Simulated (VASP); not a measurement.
**SrWO4: what each functional gives for the gap**

How does the band gap of SrWO4 depend on the functional? The starting structure is a computed structure from the Materials Project. The atoms were first relaxed with LDA in that cell, in a run that isn't shown, and the relaxed structure is the one below. Meshes and data sets differ where the inputs say so.

Program: VASP 6.6.1. Level of theory: Kohn-Sham DFT with plane waves and PAW; 9 levels of theory, named at each step. Results are calculated unless marked as measured.

## (1) The starting structure

The structure is tetragonal, space group I4_1/a (No. 88). Conventional cell: a = 5.440 Å, b = 5.440 Å, c = 11.940 Å, α = 90.00°, β = 90.00°, γ = 90.00°. Nearest to W lie 4 O at 1.79 Å. Nearest to Sr lie 8 O at 2.58 to 2.62 Å. Nearest to O lie 1 W at 1.79 Å and 2 Sr at 2.58 to 2.62 Å. Farther neighbours and most contacts between anions are not listed.

## (2) Bands with LDA

LDA, the lowest rung, knows the local density alone.

INCAR reads:

```
SYSTEM = SrWO4
PREC = Accurate
ENCUT = 460
EDIFF = 1E-06
NELM = 100
ISMEAR = 0
SIGMA = 0.03
LREAL = .FALSE.
ALGO = Normal
GGA = CA
NBANDS = 68
LASPH = .TRUE.
LORBIT = 11
LWAVE = .FALSE.
LCHARG = .FALSE.
KPAR = 16
```

POSCAR reads:

```
SrWO4
1.0
   -2.7201121709      2.7201121709      5.9699255756
    2.7201121709     -2.7201121709      5.9699255756
    2.7201121709      2.7201121709     -5.9699255756
W Sr O
2 2 8
Direct
    0.5000000000      0.5000000000      0.0000000000
    0.2500000000      0.7500000000      0.5000000000
    0.0000000000      0.0000000000      0.0000000000
    0.7500000000      0.2500000000      0.5000000000
    0.3090560493      0.4318048620      0.4067086559
    0.1818048620      0.2750962061      0.6227488127
    0.6523473934      0.5590560493      0.3772511873
    0.0250962061      0.9023473934      0.5932913441
    0.7249037939      0.3476526066      0.9067086559
    0.0976526066      0.6909439507      0.1227488127
    0.5681951380      0.9749037939      0.8772511873
    0.4409439507      0.8181951380      0.0932913441
```

KPOINTS reads:

```
Automatic mesh
0
Gamma
6 6 6
0 0 0
```

KPOINTS_OPT reads:

```
Line mode
8
Line-mode
Reciprocal
  0.00000000   0.00000000   0.00000000 GAMMA
  0.00000000   0.00000000   0.50000000 X

  0.00000000   0.00000000   0.50000000 X
 -0.10380202   0.10380202   0.50000000 Y

 -0.10380202   0.10380202   0.50000000 Y
 -0.30190101   0.30190101   0.30190101 S

 -0.30190101   0.30190101   0.30190101 S
  0.00000000   0.00000000   0.00000000 GAMMA

  0.00000000   0.00000000   0.00000000 GAMMA
  0.50000000   0.50000000  -0.50000000 Z

  0.50000000   0.50000000  -0.50000000 Z
  0.30190101   0.69809899  -0.30190101 S1

  0.30190101   0.69809899  -0.30190101 S1
  0.00000000   0.50000000   0.00000000 N

  0.00000000   0.50000000   0.00000000 N
  0.25000000   0.25000000   0.25000000 P

  0.25000000   0.25000000   0.25000000 P
  0.50000000   0.50000000  -0.10380202 Y1

  0.50000000   0.50000000  -0.10380202 Y1
  0.50000000   0.50000000  -0.50000000 Z

  0.00000000   0.00000000   0.50000000 X
  0.25000000   0.25000000   0.25000000 P
```

Potentials, in the order of the species: W, Sr_sv and O (LDA family, release 64).

On the command line:

```sh
$ mpirun -np 16 vasp_std
```

The program printed:

```text
[banner, memory and clock lines left out]
running   16 mpi-ranks, on    1 nodes
 distrk:  each k-point on    1 cores,   16 groups
 distr:  one band on    1 cores,    1 groups

 POSCAR found type information on POSCAR W SrO
 POSCAR found :  3 types and      12 ions
|                                                                             |
|           W    W    AA    RRRRR   N    N  II  N    N   GGGG   !!!           |
|           W    W   A  A   R    R  NN   N  II  NN   N  G    G  !!!           |
|           W    W  A    A  R    R  N N  N  II  N N  N  G       !!!           |
|           W WW W  AAAAAA  RRRRR   N  N N  II  N  N N  G  GGG   !            |
|           WW  WW  A    A  R   R   N   NN  II  N   NN  G    G                |
|           W    W  A    A  R    R  N    N  II  N    N   GGGG   !!!           |
|                                                                             |
|     For optimal performance we recommend to set                             |
|       NCORE = 2 up to number-of-cores-per-socket                            |
|     NCORE specifies how many cores store one orbital (NPAR=cpu/NCORE).      |
|     This setting can greatly improve the performance of VASP for DFT.       |
|     The default, NCORE=1 might be grossly inefficient on modern             |
|     multi-core architectures or massively parallel machines. Do your        |
|     Unfortunately you need to use the default for GW and RPA                |
|     calculations (for HF NCORE is supported but not extensively tested      |
|     yet).                                                                   |
|                                                                             |

 LDA part: xc-table for (Slater(with rela. corr.)+CA(PZ))
 , standard interpolation
 POSCAR, INCAR and KPOINTS ok, starting setup
 FFT: planning ... GRIDC
 FFT: planning ... GRID_SOFT
 FFT: planning ... GRID
 WAVECAR not read
 entering main loop
       N       E                     dE             d eps       ncg     rms          rms(c)
DAV:   1     0.407730860238E+03    0.40773E+03   -0.37882E+04  4896   0.102E+03
DAV:   2    -0.100589344236E+03   -0.50832E+03   -0.48733E+03  6072   0.271E+02
DAV:   3    -0.130973623478E+03   -0.30384E+02   -0.30122E+02  6392   0.620E+01
DAV:   4    -0.131663353022E+03   -0.68973E+00   -0.68558E+00  7288   0.740E+00
DAV:   5    -0.131673507534E+03   -0.10155E-01   -0.10154E-01  6036   0.830E-01    0.835E+01
DAV:   6    -0.111681743797E+03    0.19992E+02   -0.66155E+01  5892   0.320E+01    0.258E+01
DAV:   7    -0.110242169049E+03    0.14396E+01   -0.10583E+01  5692   0.154E+01    0.277E+01
DAV:   8    -0.109750769254E+03    0.49140E+00   -0.10462E+00  6072   0.535E+00    0.722E+00
DAV:   9    -0.109685947730E+03    0.64822E-01   -0.12463E-01  5844   0.193E+00    0.317E+00
DAV:  10    -0.109689963207E+03   -0.40155E-02   -0.49114E-02  5940   0.863E-01    0.116E+00
DAV:  11    -0.109684259365E+03    0.57038E-02   -0.16653E-02  5900   0.575E-01    0.441E-01
DAV:  12    -0.109684344858E+03   -0.85493E-04   -0.83244E-04  5400   0.997E-02    0.438E-01
DAV:  13    -0.109684372597E+03   -0.27739E-04   -0.22669E-05  6476   0.207E-02    0.109E-01
DAV:  14    -0.109684367689E+03    0.49077E-05   -0.17246E-05  6848   0.204E-02    0.291E-02
DAV:  15    -0.109684366564E+03    0.11253E-05   -0.44350E-06  5872   0.101E-02    0.165E-02
DAV:  16    -0.109684365877E+03    0.68668E-06   -0.10649E-06  3592   0.491E-03
   1 F= -.10968437E+03 E0= -.10968437E+03  d E =-.280657E-23
 Start KPOINTS_OPT (optional k-point list driver)
k-point batch [1-36\88]
       N       E                     dE             ncg
DAV:   1    -0.374092643369E+04   -0.50468E+05     4896
DAV:   2    -0.208449186540E+05   -0.17104E+05     5836
DAV:   3    -0.219640344923E+05   -0.11191E+04     6360
DAV:   4    -0.219942650906E+05   -0.30231E+02     7292
DAV:   5    -0.219946801674E+05   -0.41508E+00     6100
DAV:   6    -0.219946855361E+05   -0.53687E-02     6452
DAV:   7    -0.219946855974E+05   -0.61288E-04     6296
DAV:   8    -0.219946855985E+05   -0.11352E-05     4620
DAV:   9    -0.219946855987E+05   -0.15283E-06     3576
[...]
k-point batch [73-88\88]
       N       E                     dE             ncg
DAV:   1     0.342184469813E+05   -0.30135E+05     2176
DAV:   2     0.266107488576E+05   -0.76077E+04     2644
DAV:   3     0.261242316766E+05   -0.48652E+03     2768
DAV:   4     0.261117092391E+05   -0.12522E+02     3176
DAV:   5     0.261115438916E+05   -0.16535E+00     2644
DAV:   6     0.261115424412E+05   -0.14505E-02     2744
DAV:   7     0.261115424186E+05   -0.22543E-04     2728
DAV:   8     0.261115424182E+05   -0.40148E-06     1912
```

Elapsed: 3.1 min, on 16 MPI ranks of AMD EPYC 7R43, shared host; peak memory 11 GiB.

The logs omit lines about the potential files and the build; timing stands in the text.

From OUTCAR (step 2):

```text
ion  position               nearest neighbor table
   1  0.500  0.500  0.000-   6 1.79   9 1.79  12 1.79   7 1.79   3 3.85   3 3.85   3 3.85   3 3.85
                             4 4.04   4 4.04   4 4.04   4 4.04
   2  0.250  0.750  0.500-   5 1.79   8 1.79  11 1.79  10 1.79   4 3.85   4 3.85   4 3.85   4 3.85
                             3 4.04   3 4.04   3 4.04   3 4.04
   3  0.000  0.000  0.000-   5 2.58   8 2.58  10 2.58  11 2.58   6 2.62   9 2.62  12 2.62   7 2.62
                             1 3.85   1 3.85   1 3.85   1 3.85   4 4.04   4 4.04   2 4.04   2 4.04
   4  0.750  0.250  0.500-   6 2.58   7 2.58   9 2.58  12 2.58   8 2.62  10 2.62   5 2.62  11 2.62
                             2 3.85   2 3.85   2 3.85   2 3.85   1 4.04   1 4.04   3 4.04   3 4.04
   5  0.309  0.432  0.407-   2 1.79   3 2.58   4 2.62
   6  0.182  0.275  0.623-   1 1.79   4 2.58   3 2.62
   7  0.652  0.559  0.377-   1 1.79   4 2.58   3 2.62
   8  0.025  0.902  0.593-   2 1.79   3 2.58   4 2.62
   9  0.725  0.348  0.907-   1 1.79   4 2.58   3 2.62
  10  0.098  0.691  0.123-   2 1.79   3 2.58   4 2.62
  11  0.568  0.975  0.877-   2 1.79   3 2.58   4 2.62
  12  0.441  0.818  0.093-   1 1.79   4 2.58   3 2.62

  LATTYP: Found a body centered tetragonal cell.
 ALAT       =     5.4402243418
 C/A-ratio  =     2.1947350699

 Subroutine GETGRP returns: Found  8 space group operations
 (whereof  4 operations were pure point group operations)

The static configuration has the point symmetry S_4 .
 The point group associated with its full space group is C_4h.

 Found     36 irreducible k-points:

   k-points           NKPTS =     36   k-points in BZ     NKDIM =     36   number of bands    NBANDS=     68

   dimension x,y,z NGX =    50 NGY =   50 NGZ =   50
   dimension x,y,z NGXF=   100 NGYF=  100 NGZF=  100

   ENCUT  =  460.0 eV  33.81 Ry    5.81 a.u.  12.42 12.42 12.42*2*pi/ulx,y,z

   NELECT =      80.0000    total number of electrons

 k-points in reciprocal lattice and weights: Automatic mesh
   0.00000000  0.00000000  0.00000000       0.005
   0.16666667  0.00000000  0.00000000       0.037
   0.33333333 -0.00000000  0.00000000       0.037
   0.50000000 -0.00000000  0.00000000       0.019
   0.16666667  0.16666667  0.00000000       0.037
   0.33333333  0.16666667  0.00000000       0.037
  -0.33333333 -0.16666667  0.50000000       0.037
   0.50000000  0.16666667  0.00000000       0.037
   0.50000000 -0.16666667 -0.33333333       0.037
[...]
-0.33333333 -0.33333333  0.33333333       0.009
   0.50000000  0.50000000  0.50000000       0.005

 average (electrostatic) potential at core
       1 -45.0111       2 -45.0111       3 -36.7995       4 -36.7995       5 -73.8828
       6 -73.8828       7 -73.8828       8 -73.8828       9 -73.8828      10 -73.8828
      11 -73.8828      12 -73.8828

 E-fermi :   0.6329

 k-point     1 :       0.0000    0.0000    0.0000
  band No.  band energies     occupation
    ...
     36      -0.4322      2.00000
     37      -0.3149      2.00000
     38       0.1290      2.00000
     39       0.4306      2.00000
     40       0.4306      2.00000
     41       4.7250      0.00000
     42       5.0953      0.00000
     43       5.3431      0.00000
     44       5.4168      0.00000
     45       5.9088      0.00000
    ...

 k-point     2 :       0.1667    0.0000    0.0000
  band No.  band energies     occupation
    ...
     36      -0.3573      2.00000
     37      -0.2962      2.00000
     38       0.1366      2.00000
     39       0.3515      2.00000
     40       0.3686      2.00000
     41       4.7980      0.00000
     42       5.1101      0.00000
     43       5.3131      0.00000
     44       5.4370      0.00000
     45       6.1773      0.00000
    ...

 k-point     3 :       0.3333   -0.0000    0.0000
  band No.  band energies     occupation
    ...
     36      -0.1718      2.00000
     37      -0.1402      2.00000
     38       0.0434      2.00000
     39       0.2103      2.00000
     40       0.2851      2.00000
     41       4.9691      0.00000
     42       5.1784      0.00000
     43       5.2250      0.00000
     44       5.4234      0.00000
     45       6.4469      0.00000
    ...

  Total       -5.5441033     -5.5441033     -5.6417187     -0.0000000     -0.0000000      0.0000000
  in kB      -50.2735279    -50.2735279    -51.1586975     -0.0000001     -0.0000000      0.0000000
  external PRESSURE =     -50.5685844 kB  Pullay stress =       0.0000000 kB

  energy-cutoff  :      460.00
  volume of cell :      176.69
      direct lattice vectors                 reciprocal lattice vectors
    -2.720112171  2.720112171  5.969925576     0.000000000  0.183815949  0.083753138
     2.720112171 -2.720112171  5.969925576     0.183815949  0.000000000  0.083753138
     2.720112171  2.720112171 -5.969925576     0.183815949  0.183815949  0.000000000

 POSITION                                       TOTAL-FORCE (eV/Angst)
 -----------------------------------------------------------------------------------
      0.00000      0.00000      5.96993        -0.000000      0.000000      0.000000
      2.72011      0.00000      2.98496        -0.000000     -0.000000      0.000000
      0.00000      0.00000      0.00000        -0.000000     -0.000000      0.000000
      0.00000      2.72011      2.98496        -0.000000      0.000000      0.000000
      1.44018      0.77240      1.99486         0.000103     -0.006463     -0.007102
      1.94771      1.44018     -0.99010         0.006463      0.000103     -0.007102
      0.77240      1.27993      4.97983        -0.006463     -0.000103     -0.007102
      4.00004     -0.77240      1.99486        -0.000103      0.006463     -0.007102
      1.44018      3.49251      0.99010         0.000103     -0.006463      0.007102
      1.94771     -1.27993      3.97506         0.006463      0.000103      0.007102
      3.49251      1.27993      3.97506        -0.006463     -0.000103      0.007102
      1.27993     -0.77240      6.96002        -0.000103      0.006463      0.007102
 -----------------------------------------------------------------------------------
    total drift:                                0.000000     -0.000000      0.000000

  FREE ENERGIE OF THE ION-ELECTRON SYSTEM (eV)
  ---------------------------------------------------
  free  energy   TOTEN  =      -109.6843658771 eV

  energy  without entropy=     -109.6843658771  energy(sigma->0) =     -109.68436588

 total charge
# of ion       s       p       d       tot
------------------------------------------
    1        0.792   1.001   4.553   6.346
    2        0.792   1.001   4.553   6.346
    3        1.998   5.783   0.185   7.966
    4        1.998   5.783   0.185   7.966
    5        1.570   3.444   0.000   5.014
    6        1.570   3.444   0.000   5.014
    7        1.570   3.444   0.000   5.014
    8        1.570   3.444   0.000   5.014
    9        1.570   3.444   0.000   5.014
   10        1.570   3.444   0.000   5.014
   11        1.570   3.444   0.000   5.014
   12        1.570   3.444   0.000   5.014
--------------------------------------------------
tot         18.140  41.117   9.476  68.733

[... 3 further parts left out ...]
```

Spin-orbit coupling is off here; with elements this heavy it can split and shift levels by tenths of an eV. At this level the cell is under a tension of 5.1 GPa, so at these settings it is away from equilibrium. The data set W keeps the semicore shell frozen, which is cheaper and a little less accurate.

LDA gives a direct gap of 4.294 eV.

## (3) Bands with PBE

PBE, the usual starting point, adds the gradient of the density.

Changes to INCAR since step 2:

```diff
@@ -9,3 +9,3 @@
 ALGO = Normal
-GGA = CA
+GGA = PE
 NBANDS = 68
```

POSCAR is that of step 2.

KPOINTS is that of step 2.

KPOINTS_OPT is that of step 2.

Potentials, in the order of the species: W, Sr_sv and O (PBE family, release 64).

On the command line:

```sh
$ mpirun -np 16 vasp_std
```

The program printed:

```text
[banner, memory and clock lines left out]
running   16 mpi-ranks, on    1 nodes
[...]
[... a notice as in an earlier step ...]

 LDA part: xc-table for (Slater+PW92), standard interpolation
 POSCAR, INCAR and KPOINTS ok, starting setup
[...]
entering main loop
       N       E                     dE             d eps       ncg     rms          rms(c)
DAV:   1     0.426643468762E+03    0.42664E+03   -0.37959E+04  4896   0.102E+03
DAV:   2    -0.904237063200E+02   -0.51707E+03   -0.49461E+03  6004   0.276E+02
DAV:   3    -0.122439510983E+03   -0.32016E+02   -0.31727E+02  6472   0.654E+01
DAV:   4    -0.123149594616E+03   -0.71008E+00   -0.70564E+00  7312   0.816E+00
[...]
DAV:  14    -0.100650750765E+03   -0.20760E-04   -0.29402E-05  6180   0.231E-02    0.283E-02
DAV:  15    -0.100650752484E+03   -0.17188E-05   -0.44708E-06  5640   0.950E-03    0.286E-03
DAV:  16    -0.100650752385E+03    0.98641E-07   -0.42941E-07  3992   0.295E-03
   1 F= -.10065075E+03 E0= -.10065075E+03  d E =-.579191E-12
 Start KPOINTS_OPT (optional k-point list driver)
k-point batch [1-36\88]
       N       E                     dE             ncg
DAV:   1    -0.275906900552E+04   -0.49486E+05     4896
DAV:   2    -0.202379870899E+05   -0.17479E+05     5836
DAV:   3    -0.214199501201E+05   -0.11820E+04     6320
DAV:   4    -0.214510340088E+05   -0.31084E+02     7344
DAV:   5    -0.214514858252E+05   -0.45182E+00     6236
DAV:   6    -0.214514902717E+05   -0.44465E-02     6584
DAV:   7    -0.214514903381E+05   -0.66485E-04     6392
DAV:   8    -0.214514903391E+05   -0.95987E-06     4628
[...]
k-point batch [73-88\88]
       N       E                     dE             ncg
DAV:   1     0.346540480830E+05   -0.29700E+05     2176
DAV:   2     0.268811405279E+05   -0.77729E+04     2600
DAV:   3     0.263663678195E+05   -0.51477E+03     2784
DAV:   4     0.263530559220E+05   -0.13312E+02     3176
DAV:   5     0.263528691834E+05   -0.18674E+00     2720
DAV:   6     0.263528672415E+05   -0.19419E-02     2752
DAV:   7     0.263528672124E+05   -0.29118E-04     2852
DAV:   8     0.263528672120E+05   -0.38928E-06     1940
```

It took 2.9 min on 16 MPI ranks; peak memory 12 GiB.

From OUTCAR (step 3):

```text
  Total        4.4045043      4.4045043      4.2930959      0.0000001      0.0000000      0.0000000
  in kB       39.9397267     39.9397267     38.9294830      0.0000009      0.0000000      0.0000000
  external PRESSURE =      39.6029788 kB  Pullay stress =       0.0000000 kB

 POSITION                                       TOTAL-FORCE (eV/Angst)
 -----------------------------------------------------------------------------------
      0.00000      0.00000      5.96993        -0.000000      0.000000      0.000000
      2.72011      0.00000      2.98496         0.000000      0.000000      0.000000
      0.00000      0.00000      0.00000         0.000000      0.000000      0.000000
      0.00000      2.72011      2.98496        -0.000000      0.000000      0.000000
      1.44018      0.77240      1.99486        -0.409189      0.221949     -0.297208
      1.94771      1.44018     -0.99010        -0.221949     -0.409189     -0.297208
      0.77240      1.27993      4.97983         0.221949      0.409189     -0.297208
      4.00004     -0.77240      1.99486         0.409189     -0.221949     -0.297208
      1.44018      3.49251      0.99010        -0.409189      0.221949      0.297208
      1.94771     -1.27993      3.97506        -0.221949     -0.409189      0.297208
      3.49251      1.27993      3.97506         0.221949      0.409189      0.297208
      1.27993     -0.77240      6.96002         0.409189     -0.221949      0.297208
 -----------------------------------------------------------------------------------
    total drift:                                0.000000     -0.000000      0.000000

  FREE ENERGIE OF THE ION-ELECTRON SYSTEM (eV)
  ---------------------------------------------------
  free  energy   TOTEN  =      -100.6507523851 eV

  energy  without entropy=     -100.6507523851  energy(sigma->0) =     -100.65075239

[... 2 parts as in an earlier step ...]

[... 1 further part left out ...]
[key lines of the parts left out:]
E-fermi :   0.8389
```

PBE gives a direct gap of 4.396 eV. The least gap is +0.101 eV from that of LDA.

(Part 1 of 3 ends here.)

[Lines on the potential files, build, host, timing and source positions are cut from VASP's logs without a mark.]

[Logs are printed without paths, hosts, clocks, repeated set-up lines and the standing remarks that a program may print on its own settings, such as how far it seeks lower states.]

[Hosts, paths, dates, database ids (printed as entryN), source tags and the programs' standing remarks are cut or masked in the printed files.]
